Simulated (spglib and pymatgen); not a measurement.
```cif
data_Mg16Rh16Sm64
_chemical_formula_sum 'Sm64 Mg16 Rh16'
_space_group_name_H-M_alt 'F-43m'
_space_group_IT_number 216
_space_group_name_Hall 'F -4 2 3'
_cell_length_a 13.95137
_cell_length_b 13.95137
_cell_length_c 13.95137
_cell_angle_alpha 90.000
_cell_angle_beta 90.000
_cell_angle_gamma 90.000
loop_
_atom_site_label
_atom_site_type_symbol
_atom_site_symmetry_multiplicity
_atom_site_Wyckoff_symbol
_atom_site_fract_x
_atom_site_fract_y
_atom_site_fract_z
_atom_site_occupancy
Sm1 Sm 24 f 0.00000 0.00000 0.18652 1
Sm2 Sm 24 g 0.06226 0.25000 0.25000 1
Sm3 Sm 16 e 0.59649 0.59649 0.59649 1
Mg1 Mg 16 e 0.82900 0.82900 0.82900 1
Rh1 Rh 16 e 0.39188 0.39188 0.39188 1
```

Question: List the strongest reflections for Cu Kα1 radiation (λ = 1.54056 Å).

Answer: Simulated powder pattern, Cu Kα1, λ = 1.54056 Å (kinematic, ideal powder, no thermal factors, no anomalous dispersion; the 30 strongest lines at most, above 1 %, up to 2θ = 90°):

```csv
2θ (°),d (Å),I/Imax (%),hkl
10.98,8.055,22,(111)
12.68,6.976,7.3,(200)
21.10,4.206,3.4,(311)
27.85,3.201,42,(331)
28.59,3.120,3.7,(420)
31.39,2.848,54,(422)
33.34,2.685,100,(511)+(333)
36.40,2.466,33,(440)
38.13,2.358,5.6,(531)
38.69,2.325,5.0,(600)+(442)
40.88,2.206,2.8,(620)
42.45,2.128,4.8,(533)
44.98,2.014,2.9,(444)
46.44,1.954,10,(551)+(711)
46.92,1.935,6.5,(640)
50.19,1.816,11,(553)+(731)
52.42,1.744,2.7,(800)
53.73,1.704,14,(733)
54.17,1.692,3.4,(644)+(820)
55.87,1.644,51,(660)+(822)
57.13,1.611,15,(555)+(751)
63.56,1.463,3.5,(931)
66.64,1.402,11,(933)+(755)
68.53,1.368,9.4,(10 2 0)+(862)
69.66,1.349,12,(951)+(773)
72.98,1.295,3.7,(10 4 0)+(864)
81.22,1.183,8.1,(973)+(11 3 3)
82.99,1.163,9.6,(884)+(12 0 0)
84.04,1.151,16,(11 5 1)+(777)
85.80,1.132,16,(10 6 4)+(12 2 2)
```

Coordinates from mp-567957 of the Materials Project (computed, not measured). By spglib and pymatgen, symprec 0.01 Å.
